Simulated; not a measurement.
Input:

Input for the program:
```yaml
crystal:
  periodic: [false, false, false]
  atoms:
    - {symbol: C, position_ang: [1.93167275, -0.23326604, 0.04954232]}
    - {symbol: C, position_ang: [0.62367020, -0.46997227, -0.30476767]}
    - {symbol: O, position_ang: [0.14385417, -1.35576820, -1.08410681]}
    - {symbol: C, position_ang: [-0.40748218, 0.47185208, 0.33305855]}
    - {symbol: O, position_ang: [-0.16589284, 1.38616152, 1.10608103]}
    - {symbol: C, position_ang: [-1.84424874, 0.18757956, -0.07585183]}
    - {symbol: H, position_ang: [2.72525610, -0.85110809, -0.35437367]}
    - {symbol: H, position_ang: [2.17803857, 0.56792434, 0.73121738]}
    - {symbol: H, position_ang: [-1.93564484, 0.24877393, -1.16158154]}
    - {symbol: H, position_ang: [-2.10172174, -0.84158171, 0.17996399]}
    - {symbol: H, position_ang: [-2.51129087, 0.89568497, 0.41709188]}
basis:
  gaussian:
    orbitals: cc-pVTZ
hamiltonian:
  xc: pbe
total_charge: -1
magnetization: {spin_polarized: false}
correlation: {method: rpa, electrons: outside_noble_gas}
```

Problem. Which total energy does the run end on?

Solution. -305.90294 Eh (RPA@PBE/cc-pVTZ). The basis has 250 functions.

It need not be the lowest isomer of its formula. Whether it binds its extra electron was not tested at this geometry.
